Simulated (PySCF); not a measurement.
Gas-phase reaction: GeHCl + 3 HCl ⇌ GeH4 + 2 Cl2

Computed with PySCF and rigid-rotor harmonic-oscillator thermochemistry at 1 bar. † marks an energy on the PBE0/def2-TZVP geometry and frequencies; other levels use their own. 6-31G* has spherical d functions here. All species are closed-shell singlets. B3LYP is the form with VWN-RPA correlation. Ge: all electrons, no relativistic terms. GeHCl: computed as isolated molecules; such fragments, hydroxides, amides, oligomers or adducts are transient or little studied in the gas.

```csv
level,"ΔH°(298 K), kJ"
B3LYP/def2-TZVP†,(withheld)
HF/6-31G*,341
PBE0/def2-QZVP†,297
ωB97M-V/def2-TZVP†,302
ωB97X-V/def2-TZVP†,(withheld)
```

Question: Fill in the missing entries.

Answer: 
- B3LYP/def2-TZVP†, ΔH°(298 K), kJ: 306
- ωB97X-V/def2-TZVP†, ΔH°(298 K), kJ: 290
